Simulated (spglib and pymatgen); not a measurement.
A powder of TmFeO3 is hexagonal.

Simulated powder pattern, Cu Kα, λ = 1.54184 Å (kinematic, ideal powder, no thermal factors, no anomalous dispersion; the 18 strongest lines at most, above 1 %, up to 2θ = 90°):

```tsv
2θ (°)	I/Imax (%)
15.25	39
22.94	8.9
29.73	47
30.73	19
30.79	29
33.58	100
35.39	8.0
43.33	33
50.28	9.7
52.77	34
55.26	10.0
56.55	19
61.74	6.4
62.35	24
64.01	17
67.93	7.7
70.58	7.6
87.52	15
```

Problem. What lattice and cell parameters give these lines?

Solution. Centring P, a = b = 6.010 Å, c = 11.617 Å, α = β = 90.00°, γ = 120.00°. Lines: 15.25° (0002), 22.94° (1 0 -1 2), 29.73° (1 1 -2 0), 30.73° (1 1 -2 1), 30.79° (0004), 33.58° (1 1 -2 2), 35.39° (1 0 -1 4), 43.33° (1 1 -2 4), 50.28° (1 0 -1 6), 52.77° (3 0 -3 0), 55.26° (3 0 -3 2), 56.55° (1 1 -2 6), 61.74° (2 2 -4 0), 62.35° (3 0 -3 4), 64.01° (2 2 -4 2), 67.93° (2 1 -3 6), 70.58° (2 2 -4 4), 87.52° (4 1 -5 2). The structure behind the pattern has space group P6₃cm (No. 185); the lines alone need not fix it.

The structure is the DFT-relaxed one (GGA, GGA+U or r2SCAN) of Materials Project entry mp-558400. (spglib and pymatgen; tolerance 0.01 Å.)
